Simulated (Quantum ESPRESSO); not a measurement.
# Electric field gradients in K2NaAlCl6 (changed cell)

```
CELL_PARAMETERS angstrom
      0.00000     5.13647     4.98390
      5.13647     0.00000     4.98390
      5.13647     5.13647     0.00000
ATOMIC_POSITIONS crystal
  K  0.75000 0.75000 0.75000
  K  0.25000 0.25000 0.25000
  Na 0.50000 0.50000 0.50000
  Al 0.00000 0.00000 0.00000
  Cl 0.77074 0.22926 0.22926
  Cl 0.22926 0.77074 0.77074
  Cl 0.22926 0.77074 0.22926
  Cl 0.77074 0.22926 0.77074
  Cl 0.23233 0.23233 0.76767
  Cl 0.76767 0.76767 0.23233
```
The cell was made here from a computed Materials Project entry: strained by -2 % along the cube axis and by +1 % across it, atoms relaxed (PBE without dispersion, pw.x of a modified build of Quantum ESPRESSO, symmetry kept). The parent is K2NaAlCl6 in Fm-3m; whether this form has been observed was not checked. Stability against distortions was not tested.

Principal values are ordered |Vxx| ≤ |Vyy| ≤ |Vzz|, η = (Vxx − Vyy)/Vzz, and C_Q = eQVzz/h is given by its size. Cores are frozen. Against all-electron runs on small test molecules, this scheme's |Vzz| missed by −7 % on Al, −3 to −9 % on Cl. Na had no test against all-electron runs.

Quadrupole moments taken as inputs (sizes, barn, from the tables of PySCF and pymatgen): ³⁹K 0.0585, ²³Na 0.104, ²⁷Al 0.1466, ³⁵Cl 0.0817.

Q: What do the calculations give at each independent site (field gradients by PBE PAW (JTH datasets; density from pw.x of Quantum ESPRESSO, gradients reconstructed from it by a script), 30 Ha, k-mesh 4×4×4 through Γ)?

A: 
```csv
site,site symmetry,Vzz (a.u.),η_Q,∣C_Q∣ (MHz)
"K (atoms 1, 2)",-4m2,under 0.02,–,under 0.27 (³⁹K)
Na (atom 3),4/mmm,-0.035,0.00,0.85 (²³Na)
Al (atom 4),4/mmm,-0.048,0.00,1.65 (²⁷Al)
"Cl1 (atoms 5, 6, 7, 8)",m2m,1.128,0.05,21.6 (³⁵Cl)
"Cl2 (atoms 9, 10)",4mm,1.161,0.00,22.3 (³⁵Cl)
```
